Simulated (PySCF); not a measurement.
Gas-phase reaction: 2 ethylsilane + 2 SiH + 3 CH2F2 → 3 CF2 + 4 CH3SiH3

Computed with PySCF and rigid-rotor harmonic-oscillator thermochemistry at 1 bar. † marks an energy on the PBE0/def2-TZVP geometry and frequencies; other levels use their own. CCSD(T) freezes the core. 6-31G* has spherical d functions here. Open shells (unrestricted): SiH (multiplicity 2, electronic degeneracy 4); the rest are closed-shell singlets. Spin-orbit splitting is ignored; it lowers the true energy and changes the entropy of SiH. B3LYP is the form with VWN-RPA correlation. CCSD(T) isn't extrapolated to the basis-set limit; its ΔH°(298 K) is 27.4 kJ in def2-SVP and -7.7 kJ in def2-TZVPP. The harmonic model lacks anharmonicity and excited electronic states, which grow with temperature; levels with a mode under 35 cm⁻¹ are left out. Internal rotation in ethylsilane, CH3SiH3 is treated as a harmonic vibration of one conformer, which makes the entropy rough.

ΔH° and ΔS° at 298 K: B3LYP/6-31G* 14 kJ, 12 J/K; B3LYP/def2-TZVP† -3 kJ, 11 J/K; CCSD(T)/def2-SVP† 27 kJ, 11 J/K; PBE0/def2-QZVP† 28 kJ, 11 J/K; PBE0/def2-SVP† 51 kJ, 11 J/K; LDA/def2-TZVP† 19 kJ, 11 J/K.

Problem. With the heat capacities included, give log10 K (1 bar) at 600, 1000, 1200, 1600, 2000 K from B3LYP/6-31G*, B3LYP/def2-TZVP†, CCSD(T)/def2-SVP†, PBE0/def2-QZVP†, PBE0/def2-SVP†, LDA/def2-TZVP†.

Solution. 
```json
[
 {"T (K)": "600", "B3LYP/6-31G*": "-0.3", "B3LYP/def2-TZVP†": "1.1", "CCSD(T)/def2-SVP†": "-1.5", "PBE0/def2-QZVP†": "-1.6", "PBE0/def2-SVP†": "-3.6", "LDA/def2-TZVP†": "-0.8"},
 {"T (K)": "1000", "B3LYP/6-31G*": "0.6", "B3LYP/def2-TZVP†": "1.4", "CCSD(T)/def2-SVP†": "-0.2", "PBE0/def2-QZVP†": "-0.2", "PBE0/def2-SVP†": "-1.4", "LDA/def2-TZVP†": "0.3"},
 {"T (K)": "1200", "B3LYP/6-31G*": "0.8", "B3LYP/def2-TZVP†": "1.5", "CCSD(T)/def2-SVP†": "0.2", "PBE0/def2-QZVP†": "0.2", "PBE0/def2-SVP†": "-0.8", "LDA/def2-TZVP†": "0.6"},
 {"T (K)": "1600", "B3LYP/6-31G*": "1.2", "B3LYP/def2-TZVP†": "1.7", "CCSD(T)/def2-SVP†": "0.7", "PBE0/def2-QZVP†": "0.7", "PBE0/def2-SVP†": "0.0", "LDA/def2-TZVP†": "1.0"},
 {"T (K)": "2000", "B3LYP/6-31G*": "1.4", "B3LYP/def2-TZVP†": "1.9", "CCSD(T)/def2-SVP†": "1.1", "PBE0/def2-QZVP†": "1.0", "PBE0/def2-SVP†": "0.4", "LDA/def2-TZVP†": "1.3"}
]
```
